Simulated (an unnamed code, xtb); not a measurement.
Final energies of [silole]+, multiplicity 2 in kcal/mol relative to the start "positions of Si3 and C4 exchanged", each level at its own relaxed geometry (xtb for GFN2-xTB, else the unnamed code in def2-TZVP; the unnamed code runs unrestricted). A star marks a level that ends at another structure (bonds, symmetry or shape) than PBE0. An optimiser finds the nearest stationary point, so a lower structure may exist.

GFN2-xTB has no spin polarisation.

The structure taken as zero, at PBE0/def2-TZVP:

```xyz
11

C     -1.0137     0.7749    -0.3585
C      0.3293     1.1038    -0.2011
Si     0.0948    -1.4074     0.3461
C      1.2641     0.0198     0.2162
C     -1.3932    -0.5500    -0.1145
H     -1.7357     1.5268    -0.6608
H      0.6962     2.1099    -0.3729
H      1.7748     0.2584     1.1583
H      2.0677    -0.1334    -0.5160
H      0.3310    -2.8120     0.7164
H     -2.4154    -0.8907    -0.2132
```
Charge +1, spin multiplicity 2.

```
start                                                                                                                     ends at PBE0 as  GFN2-xTB   PBE  PBE0
---------------------------------  ------------------------------------------------------------------------------------------------------  --------  ----  ----
all coordinates scaled by 0.88                                                                                           same bonds (C2v)     27.6*  15.5  14.9
positions of Si3 and C4 exchanged  lost C–Si, Si–H, Si–H, C–C …; formed C–C, Si–C, Si–H, C–H … (bonds: 3 C–C, 5 C–H, 2 C–Si, 1 H–Si) (Cs)       0.0   0.0   0.0
```

* all coordinates scaled by 0.88, GFN2-xTB: same bonds (Cs); against PBE0: C–Si 1.94 against 1.89 Å; C–C–Si–C torsions 15° against 0°, perhaps another electronic state.
